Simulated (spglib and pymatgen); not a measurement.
Space group Pbam (No. 55); a = 5.5369 Å, b = 11.0592 Å, c = 4.1415 Å, α = β = γ = 90.00°

| atom | site | symmetry | x | y | z |
|---|---|---|---|---|---|
| Y | 4h | ..m | 0.1852 | 0.3626 | 0.5000 |
| Ni | 2a | ..2/m | 0.0000 | 0.0000 | 0.0000 |
| B | 4g | ..m | 0.3734 | 0.0409 | 0.0000 |
| B | 4g | ..m | 0.3391 | 0.1986 | 0.0000 |
| B | 4g | ..m | 0.0274 | 0.1859 | 0.0000 |
| B | 8i | 1 | 0.1997 | 0.1143 | 0.3013 |

Primitive lattice vectors (Å):
```
 5.5369   0.0000   0.0000
 0.0000  11.0592   0.0000
 0.0000   0.0000   4.1415
```

Problem. Compute the reciprocal basis b1, b2, b3 (a_i·b_j = 2π δ_ij).

Solution. rows in 1/Å:
```
1.1348  0.0000  0.0000
0.0000  0.5681  0.0000
0.0000  0.0000  1.5171
```

Zone volume 0.9781 Å⁻³.

Problem. Reduce the Γ-centred 6×4×8 Monkhorst–Pack mesh by symmetry and time reversal: how many points are left?

Solution. 60 of 192.

Coordinates from mp-1207701 of the Materials Project (computed, not measured). Worked out with spglib and pymatgen to 0.01 Å.
